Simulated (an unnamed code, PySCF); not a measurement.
The pair A = PH3 (SMILES P) (first 4 atoms), B = C2H6O (SMILES COC); geometry from B3LYP-D3(BJ)/def2-TZVP.
(charge 0, multiplicity 1):
| atom | x (Å) | y (Å) | z (Å) |
|---|---|---|---|
| P | -0.3850 | -0.4293 | 1.4740 |
| H | -0.7649 | -0.4830 | 0.1054 |
| H | -1.2114 | 0.6855 | 1.7543 |
| H | 0.7605 | 0.3630 | 1.2205 |
| C | 1.6782 | -0.1581 | 4.4546 |
| O | 0.5432 | 0.6547 | 4.2461 |
| C | -0.5546 | 0.2600 | 5.0405 |
| H | 1.4707 | -1.2045 | 4.1987 |
| H | 2.0151 | -0.1103 | 5.4980 |
| H | 2.4700 | 0.2161 | 3.8075 |
| H | -0.8633 | -0.7674 | 4.8107 |
| H | -1.3778 | 0.9372 | 4.8181 |
| H | -0.3156 | 0.3252 | 6.1097 |

Programs: unnamed code; PySCF for the dispersion terms. Values without a source in brackets are computed.

The monomers are drawn apart, rigid, along the line of their centres of mass. Counterpoise-corrected interaction energies (kcal/mol):

```csv
level,R = 4.598 Å,R = 5.845 Å
PBE/def2-TZVPPD,-0.4687,-0.1149
PBE-D3(BJ)/def2-TZVPPD,-0.9273,-0.2373
wB97M-V/def2-TZVPPD,-0.8045,-0.2263
```

R is the distance of the centres of mass. Find the local exponent m of E ∝ R⁻ᵐ between the two points.


m = ln(E₁/E₂)/ln(R₂/R₁): PBE/def2-TZVPPD 5.9; PBE-D3(BJ)/def2-TZVPPD 5.7; wB97M-V/def2-TZVPPD 5.3. For scale, two fixed dipoles give m = 3, dipole and quadrupole 4, quadrupoles 5, and dispersion or dipole-induced dipole 6 at long range; at these distances several terms mix, and what is left of overlap and damping shifts m, so it need not match one of them.
